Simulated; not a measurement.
## ZnIF (1T monolayer (Janus)): the G0W0 gap against the k mesh

Wanted: mesh convergence of the gap correction in ZnIF (1T monolayer (Janus)).

Main program and level: unnamed code; G0W0 on PBE, plane waves, PAW.

### Step 1. Starting point

The cell holds 3 atoms: 1 Zn, 1 F and 1 I. Its edges and angles: a = 3.754 Å, b = 3.754 Å, c = 28.200 Å, α = 90.0°, β = 90.0°, γ = 120.0°. Vacuum lies along c.

The structure was relaxed with PBE. The runs that relaxed it are not among those shown. Spin-orbit coupling is left out unless a step names it. The default PAW set here is soft_2. Its files were made with PBE. The Coulomb interaction is cut off across the vacuum.

### Step 2. The 3×3×1 mesh

Now the one-shot GW correction: screening in the RPA, then the self-energy of the levels asked for.

Input file input.yaml:

```yaml
crystal:
  lattice:
    - [3.7535973276, 0.0, 0.0]
    - [-1.8767986638, 3.2507106413, 0.0]
    - [0.0, 0.0, 28.2]
  atoms:
    - { symbol: Zn, position: [0.0, 0.0, 0.5154609544] }
    - { symbol: F, position: [0.3333333333, 0.6666666667, 0.5444144043] }
    - { symbol: I, position: [0.6666666667, 0.3333333333, 0.4555855957] }
  periodic: [true, true, false]
kpoints:
  mp_grid: { grid: [3, 3, 1] }
hamiltonian:
  xc: pbe
scf:
  occupations: { method: fixed }
gw:
  n_empty_bands: 212
  ecut_chi: 42.0
  qp_bands: [v2, c2]
  qp_kpoints: band_edges
  screening: { model: contour_deformation }
```

On the command line:

```
> dft run input.yaml --threads 4 --pin off --max-ram 13824MiB --backend cpu --events-out ev --progress --plain --runs-dir out
```

Numbers of over 12 decimals in the logs are rounded to 6 here.

The log of the run:

```text
Engine: dft, aarch64-unknown-linux-gnu
Pseudopotentials: kind: paw
Pseudopotential: Zn, paw, valence charge 12, recommended cutoff 420 eV (normal), Zn.paw
Pseudopotential: F, paw, valence charge 7, recommended cutoff 420 eV (normal), F.paw
Pseudopotential: I, paw, valence charge 17, recommended cutoff 420 eV (normal), I.paw
Functional definition: PBE
  parameter kappa = 0.804
  parameter beta = 0.066725
  exchange = pbe_x(kappa = kappa, mu = beta*pi^2/3)
  correlation = pbe_c(beta = beta)
Crystal: 3 atoms, lattice volume = 344.092 Å³
Basis set: ecut = 420 eV, 6779 PW (Γ)
Bands: 22, of which v1, the nominal top of the filled ones, is band 18 counted from 1 (17 counted from 0)
Symmetry: 6 space group operations
Space group: P3m1 (ITA 156), of the structure as read, at distance tolerance 7.0e-5 Å
k-points: 3 of 9 (time reversal used)
Non-local potential: Zn, projectors of the file, l = 0: 2, l = 1: 2, l = 2: 3, l = 3: 1
Non-local potential: F, projectors of the file, l = 0: 2, l = 1: 2, l = 2: 1
Non-local potential: I, projectors of the file, l = 0: 2, l = 1: 2, l = 2: 2, l = 3: 2
PAW form: soft (Blöchl's): semilocal exchange-correlation on the pseudo side does not see the compensation charge
PAW one-centre angular grid: Zn, 590 points (default); XC on 64 Gauss nodes
PAW one-centre angular grid: F, 110 points (default); XC on 64 Gauss nodes
PAW one-centre angular grid: I, 590 points (default); XC on 64 Gauss nodes
Initial density: superposition of atomic densities (neutral atoms: chi_scale 0, normalization atom), corrected by the library's trained network
Initial wavefunctions: pseudopotential atomic-orbital guess
Functional: x = pbe(κ = 0.804, μ = 0.219515), c = pbe(β = 0.066725)
SCF iter   1: F=—  HF=-11640.621836 eV  |F-HF|=—  |Δ(HF+E_count)|=         —  Δρ=1.99e-3  dr2=2.20e-2  ethr=1.77e-3  ⟨swp⟩=8.3  Hψ=333  notcnv=0  defer=6
preconditioner: auto → none  [insulator: Δε(μ)=1.389 eV  Ē_g=10.352 eV  n_scr=16 (ndim 8)  ℏωp=9.8 eV  f_vac=0.791  ε∞_Penn≈1.9]
SCF iter   2: F=—  HF=-11640.617274 eV  |F-HF|=—  |Δ(HF+E_count)|=   4.56e-3  Δρ=9.21e-4  dr2=7.28e-3  ethr=6.12e-5  ⟨swp⟩=5.3  Hψ=224  notcnv=0  defer=6
SCF iter   3: F=—  HF=-11640.618784 eV  |F-HF|=—  |Δ(HF+E_count)|=   1.51e-3  Δρ=9.48e-4  dr2=1.34e-2  ethr=2.02e-5  ⟨swp⟩=5.7  Hψ=156  notcnv=0  defer=6
SCF iter   4: F=—  HF=-11640.616802 eV  |F-HF|=—  |Δ(HF+E_count)|=   1.98e-3  Δρ=2.47e-4  dr2=1.87e-4  ethr=2.02e-5  ⟨swp⟩=4.3  Hψ=128  notcnv=0  defer=6
SCF iter   5: F=—  HF=-11640.617079 eV  |F-HF|=—  |Δ(HF+E_count)|=   2.77e-4  Δρ=7.02e-5  dr2=1.25e-5  ethr=5.20e-7  ⟨swp⟩=4.7  Hψ=177  notcnv=0  defer=6
SCF iter   6: F=—  HF=-11640.617109 eV  |F-HF|=—  |Δ(HF+E_count)|=   2.95e-5  Δρ=2.48e-5  dr2=1.55e-6  ethr=3.46e-8  ⟨swp⟩=3.0  Hψ=112  notcnv=0  defer=6
SCF iter   7: F=-11640.617111 eV  HF=-11640.617111 eV  |F-HF|=2.50e-8  |Δ(HF+E_count)|=   2.16e-6  Δρ=6.34e-6  dr2=8.55e-8  ethr=2.78e-10  ⟨swp⟩=17.0  Hψ=490  notcnv=0
SCF 1 converged in 7 iterations: F = -11640.617111 eV  dr2 = 8.55e-8
[...]
NSCF: frozen V_eff on 3 k-points
G₀W₀ screening: q 1/3
[... further progress lines ...]
NSCF: frozen V_eff on 1 k-points
SCF converged after 7 iterations
Free energy (F): -11640.617111 eV
Harris-Foulkes:  -11640.617111 eV  (|F-HF|=2.50e-8)
Internal energy: -11640.617111 eV  (E = F + TS)
E sigma→0 (E₀):  -11640.617111 eV
Fermi energy:    -5.402267 eV
--- Per-component energies (eV) ---
  E_band       = -814.493886
  E_kinetic    = 524.788218
  E_local      = -59297.871923  (includes V_loc(G=0)·N_el)
  E_nonlocal   = 602.701707
  E_hartree    = 29262.756398
  E_xc         = -342.781613
  E_vxc        = -279.885288  (∫ρ·V_xc dr)
  E_paw        = -6850.450515  (= ΣΔE_a)
  E_vpaw       = -889.761713  (= ΣTr[D̂ρ^β])
  E_aug_tail   = 0.001733  (compensation charges beyond the density's cutoff)
  E_ewald      = 24460.238883
  E_smearing   = -0.000000  (= −TS)
  E_closure    = -0.000000  (closes the sum)
  Σ components = -11640.617111   (vs F -11640.617111, Δ=0.00e0)
--- Band table (eV) ---
  k-point 0: bands = [... 14 lower, -9.0224, -8.2212, -5.4023, -5.4023, -4.0321, -0.8171 (-0.8185°), -0.2890, 0.2647]
  k-point 1: bands = [... 14 lower, -9.3764, -8.4357, -7.5234, -6.1721, -3.1408, -0.8519, 0.3846, 1.2598]
  k-point 2: bands = [... 14 lower, -9.4493, -8.9428, -7.9486, -6.9194, -2.8171, 0.1208, 1.1920, 1.5800]
  ° read free of the cell's end (the report's vacuum.weakly_bound_levels)
--- G₀W₀: contour deformation, 6 samples at zero and on the imaginary axis and 1 off it, 9 q-points, 212 empty bands' worth ---
  eigenvalues of the whole cell's RPA ε∞ on this k-mesh (on a slab, of 1 + 4πα/V) = 1.1304, 2.4716, 2.4716; static W/v taken at q = 0 is 0.578866
  gw.qp_kpoints: band_edges: 2 of 3 stored k-points solved, in 1 pass; an edge of the gap read off the rows below is read off those points alone
    valence top: of the k-points left out ik 2 came nearest to being solved in a further pass, in band 18 (counted from 1, as in the quasiparticle table): it holds the edge there only if its correction is more favourable than any solved in that band by at least 1.517 eV; those differ by 0.104 eV
    conduction bottom: of the k-points left out ik 2 came nearest to being solved in a further pass, in band 19 (counted from 1, as in the quasiparticle table): it holds the edge there only if its correction is more favourable than any solved in that band by at least 1.215 eV; those differ by 0.193 eV
  `?` marks the rows in doubt; gw_qp.tsv's column doubts and the gw_qp event give each row's grounds
    ik  band        ε_KS         Σx   Σc(E_QP)       V_xc       Z   E_QP_lin       E_QP  E_QP is
     0    17     -5.4023   -19.5230     2.3341   -16.6483  0.7236    -5.9674    -5.9429  root
     0    18     -5.4023   -19.5230     2.3341   -16.6483  0.7236    -5.9674    -5.9429  root
     0    19     -4.0321    -7.3169    -3.2615   -11.3626  0.7544    -3.1871    -3.2479  root
     0    20     -0.8171    -2.7261    -2.0427    -5.1404  0.8191    -0.4382    -0.4456  root
     1    17     -7.5234   -21.1875     3.2531   -17.1324  0.6857    -8.3716    -8.3254  root
     1    18     -6.1721   -19.9936     2.6229   -16.7262  0.7131    -6.8562    -6.8166  root
     1    19     -3.1408   -10.2148    -3.4522   -14.6441  0.7333    -2.0355    -2.1638  root ?
     1    20     -0.8519    -5.4252    -3.3634    -9.4337  0.7525    -0.1716    -0.2068  root
```

It took 17 s on 4 threads of Arm Neoverse V1, shared host; peak memory 1.5 GiB.

Numbers from this step:

| Property | Result |
| --- | --- |
| bands summed | 230 |
| plane waves in the screening matrix | 179 |
| q-points in the mesh | 9 |
| G0W0 gap on the mesh | 2.695 eV |
| k of the valence top | 0, 0, 0 |
| k of the conduction bottom | 0, 0, 0 |
| starting gap on the mesh | 1.370 eV |
| Z at the valence top | 0.7236 |
| Z at the conduction bottom | 0.7544 |
| least direct G0W0 gap on the computed points | 2.695 eV |

The gap on the mesh goes from 1.37 eV to 2.70 eV, a correction of +1.32 eV. Between the two edge states, bare exchange in place of the xc potential would open the gap by 6.92 eV, and correlation takes back 5.60 eV.

### Step 3. The 6×6×1 mesh

A second mesh at equal bands and cutoff isolates the sampling error.

input.yaml: that of step 2 with these lines changed.

```diff
@@ -11,3 +11,3 @@
 kpoints:
-  mp_grid: { grid: [3, 3, 1] }
+  mp_grid: { grid: [6, 6, 1] }
 hamiltonian:
```

The log of the run:

```text
[...]
Crystal: 3 atoms, lattice volume = 344.092 Å³
Basis set: ecut = 420 eV, 6779 PW (Γ)
Bands: 22, of which v1, the nominal top of the filled ones, is band 18 counted from 1 (17 counted from 0)
[... 1 set-up line left out ...]
[...]
k-points: 7 of 36 (time reversal used)
[...]
SCF iter   1: F=—  HF=-11640.793864 eV  |F-HF|=—  |Δ(HF+E_count)|=         —  Δρ=1.40e-3  dr2=1.75e-2  ethr=1.77e-3  ⟨swp⟩=8.7  Hψ=859  notcnv=0  defer=13
[...]
SCF iter   8: F=-11640.791563 eV  HF=-11640.791563 eV  |F-HF|=2.26e-8  |Δ(HF+E_count)|=   8.80e-7  Δρ=4.42e-6  dr2=5.41e-8  ethr=2.78e-10  ⟨swp⟩=16.7  Hψ=1143  notcnv=0
SCF 1 converged in 8 iterations: F = -11640.791563 eV  dr2 = 5.41e-8
[...]
NSCF: frozen V_eff on 7 k-points
G₀W₀ screening: q 1/7
[... further progress lines ...]
SCF converged after 8 iterations
Free energy (F): -11640.791563 eV
[...]
3    17     -7.2257   -20.8443     2.7086   -17.1034  0.7496    -8.3251    -8.2579  root ?
     3    18     -6.4210   -20.1412     2.3187   -16.9329  0.7585    -7.3532    -7.3105  root
     3    19     -3.5350   -10.0669    -2.9802   -14.2695  0.7833    -2.1877    -2.3126  root ?
     3    20     -0.3697    -6.4931    -3.3281   -10.7733  0.7914     0.6275     0.5825  root
     5    17     -7.3131   -20.5790     2.7869   -16.8075  0.7368    -8.3660    -8.2976  root ?
     5    18     -7.1265   -21.1468     2.7416   -17.3735  0.7473    -8.2301    -8.1582  root ?
     5    19     -3.0461   -10.5015    -2.8622   -14.9307  0.7758    -1.6100    -1.4790  root ?
     5    20      0.1230    -5.7355    -3.1930    -9.8689  0.7837     1.1024     1.0634  root
     6    17     -7.9891   -23.4065     4.0077   -18.2350  0.6992    -9.2477    -9.1528  root ?
     6    18     -6.9617   -21.6652     2.6731   -17.9542  0.7552    -8.0666    -7.9995  root ?
     6    19     -2.8352   -10.8703    -2.9677   -15.4337  0.7703    -1.3405    -1.2395  root ?
     6    20      0.0995    -6.4102    -3.3357   -10.7370  0.7768     1.1184     1.0906  root
[key lines of the parts left out:]
Fermi energy:    -5.464160 eV
```

Wall time 63 s (4 threads); peak memory 2 GiB; 4 min of CPU time.

This step gave:

| Quantity | Value |
| --- | --- |
| bands summed | 230 |
| plane waves in the screening matrix | 179 |
| q-points in the mesh | 36 |
| G0W0 gap on the mesh | 3.228 eV |
| k of the valence top | 0, 0, 0 |
| k of the conduction bottom | 0, 0, 0 |
| starting gap on the mesh | 1.414 eV |
| Z at the valence top | 0.7744 |
| Z at the conduction bottom | 0.8029 |
| least direct G0W0 gap on the computed points | 3.228 eV |

Against the run with 3×3×1 mesh, 212 empty bands, screening to 42 eV, the gap moves by +0.53 eV, while the start moved by +0.04 eV.

### Step 4. The 9×9×1 mesh

input.yaml: that of step 3 with these lines changed.

```diff
@@ -11,3 +11,3 @@
 kpoints:
-  mp_grid: { grid: [6, 6, 1] }
+  mp_grid: { grid: [9, 9, 1] }
 hamiltonian:
```

The log of the run:

```text
[...]
Crystal: 3 atoms, lattice volume = 344.092 Å³
Basis set: ecut = 420 eV, 6779 PW (Γ)
Bands: 22, of which v1, the nominal top of the filled ones, is band 18 counted from 1 (17 counted from 0)
[... 1 set-up line left out ...]
[...]
k-points: 12 of 81 (time reversal used)
[...]
9    19     -2.9054   -10.5706    -3.0421   -15.0919  0.7805    -1.4063    -1.4263  root ?
[...]
11    17     -7.9920   -23.4280     3.9614   -18.2465  0.7050    -9.2816    -9.2121  root
    11    18     -6.9649   -21.6725     2.6297   -17.9599  0.7619    -8.1004    -8.0479  root
    11    19     -2.8367   -10.8705    -3.0520   -15.4343  0.7771    -1.3056    -1.3249  root
    11    20      0.0975    -6.4097    -3.2860   -10.7376  0.7917     1.1609     1.1392  root
[key lines of the parts left out:]
SCF converged after 8 iterations
Free energy (F): -11640.795452 eV
Fermi energy:    -5.468947 eV
```

Elapsed: 3.6 min, on 4 threads; peak memory 2 GiB.

Numbers from this step:

| Quantity | Value |
| --- | --- |
| bands summed | 230 |
| plane waves in the screening matrix | 179 |
| G0W0 gap on the mesh | 3.306 eV |
| k of the valence top | 0, 0, 0 |
| k of the conduction bottom | 0, 0, 0 |
| starting gap on the mesh | 1.417 eV |
| least direct G0W0 gap on the computed points | 3.306 eV |

Against the run with 6×6×1 mesh, 212 empty bands, screening to 42 eV, the gap moves by +0.08 eV.

### Step 5. The meshes together

Times are wall times on 4 threads of Arm Neoverse V1, shared host, good to a factor of about two.

```
 mesh  points  irreducible  start (eV)  G0W0 (eV)  shift (eV)  mean of 1 + 4πα/V (set by the cell height)     time
3×3×1       9            3       1.370      2.695      +1.325                                        2.02     17 s
6×6×1      36            7       1.414      3.228      +1.814                                        1.64     63 s
9×9×1      81           12       1.417      3.306      +1.889                                        1.59  3.6 min
```

### Step 6. Outcome

| Property | Result |
| --- | --- |
| 3×3×1 | 2.695 eV (shift +1.325) |
| 6×6×1 | 3.228 eV (shift +1.814) |
| 9×9×1 | 3.306 eV (shift +1.889) |
| settings | PBE start, 212 empty bands, 42 eV |

What this shows: The shift is +1.32 eV on 3×3×1 and +1.89 eV on 9×9×1; the last step moves it by +0.075 eV. The mean of 1 + 4πα/V (set by the cell height) ranges from 1.59 to 2.02 and ends at 1.59; the coarsest mesh overstates it. From 9 to 81 points the time grows 13-fold. Bands and cutoff are modest here, so the values stand off the basis limit. The mesh in the plane is coarse for a sheet; gap and any exciton binding can still move on denser ones. A d shell, filled or nearly so, lies near the gap. One-shot GW converges very slowly in bands there, not always from below, and on a semilocal start the gap tends to come out low; starts rich in exact exchange can overshoot instead. The many-body steps are scalar-relativistic: spin-orbit coupling is not in them.

[Paths, hosts, dates, memory and timing lines, banners, echoed tables and standing remarks are left out of the program output.]

[Logs are printed without paths, hosts, clocks, repeated set-up lines and the standing remarks that a program may print on its own settings, such as how far it seeks lower states.]

[Runs of the session that timed out or met a known fault of the program may be left out.]

[Cells called generated may have been cut or substituted from an entry of the Crystallography Open Database or the Materials Project.]

[Hosts, paths, dates, database ids (printed as entryN), source tags and the programs' standing remarks are cut or masked in the printed files.]
